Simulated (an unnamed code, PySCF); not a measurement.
Gas-phase reaction in SMILES: N#CC#N + 7 [H][H] (H2) → 2 C (CH4) + 2 N (NH3)
Structures are relaxed separately at B3LYP-D3(BJ)/def2-TZVP in the unnamed code. Unstable Hartree-Fock reference: N#CC#N.

Property: energy of full hydrogenation (enthalpy at 298 K, with B3LYP-D3(BJ) rigid-rotor harmonic-oscillator terms from PySCF), in kcal/mol. Correlated levels leave the core frozen unless marked. No spin-orbit coupling. No relativistic terms. CBS(X,Y): correlation extrapolated as X^-3; Hartree-Fock from the larger set.

From measured enthalpies of formation at 298 K: -131.5 kcal/mol (N#CC#N 74.1, ATcT 1.112; [H][H] (H2) 0.0, ATcT 1.112; C (CH4) -17.8, ATcT 1.112; N (NH3) -10.9, ATcT 1.112). It holds spin-orbit effects, which the calculations lack, and core correlation, which the frozen-core levels lack.

| level | program | energy of full hydrogenation (kcal/mol) | error against measurement |
|---|---|---|---|
| PBE-D4/def2-TZVPD | unnamed code + dftd4 | -133.6 | -2.1 |
| wB97M-V/def2-TZVPD | unnamed code | -137.6 | -6.1 |
| MP2/CBS(cc-pVTZ,cc-pVQZ) | unnamed code | -128.1 | 3.4 |
| RI-MP2/aug-cc-pVTZ | unnamed code | -128.2 | 3.3 |
| RI-MP2/cc-pVQZ | unnamed code | -126.5 | 5.0 |
| CCSD(T)/cc-pVTZ | unnamed code | -128.1 | 3.4 |
| CCSD(T)/CBS(cc-pVTZ,cc-pVQZ) | unnamed code | -133.0 | -1.5 |
